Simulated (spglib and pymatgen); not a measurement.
Cr$_{2}$B structure problem

```yaml
crystal:
  lattice:
    - [-2.55527, 2.55527, 2.12193]
    - [2.55527, -2.55527, 2.12193]
    - [2.55527, 2.55527, -2.12193]
  atoms:
    - { symbol: Cr, position: [0.16564, 0.33436, 0.50000] }
    - { symbol: Cr, position: [0.83436, 0.66564, 0.50000] }
    - { symbol: Cr, position: [0.33436, 0.83436, 0.16872] }
    - { symbol: Cr, position: [0.66564, 0.16564, 0.83128] }
    - { symbol: B, position: [0.75000, 0.75000, 0.00000] }
    - { symbol: B, position: [0.25000, 0.25000, 0.00000] }
```

Problem. Give the reciprocal lattice vectors (with 2π) and the volume of the Brillouin zone.

Solution. rows in 1/Å:
```
0.0000  1.2295  1.4805
1.2295  0.0000  1.4805
1.2295  1.2295  0.0000
```

Zone volume 4.476 Å⁻³.

Problem. Reduce the Γ-centred 8×8×8 Monkhorst–Pack mesh by symmetry and time reversal: how many points are left?

Solution. 59 of 512.

Coordinates from mp-15809 of the Materials Project (computed, not measured). By spglib and pymatgen, symprec 0.01 Å.
